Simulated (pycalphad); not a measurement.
All values are pycalphad results on the COST 507 light-alloy database (1999) (1 atm), not direct measurements. The database dates from 1999; later assessments differ in places, in temperatures and in the compounds included. Diffusion is slow at the low end, where real alloys seldom reach equilibrium.

Task: How does the equilibrium phase assembly of Ti-73.3Mn (at.%) change on cooling from 2150 K to 510 K?

Result: 
```tsv
T (K)	phases above	phases below
1581.7	liquid	LAVES_C14 + liquid
1523.6	LAVES_C14 + liquid	LAVES_C14 + MN3TI
1222.3	LAVES_C14 + MN3TI	LAVES_C14 + MN4TI
1197 ± 2	LAVES_C14 + MN4TI	α-Mn + LAVES_C14
```
Changes were sought between steps of 40 K, so a narrower field can be missed.

Database names, with the compositions (at.%) that they take in these runs: LAVES_C14: Mn 67-71 Ti 29-33; MN3TI: Mn 75 Ti 25.
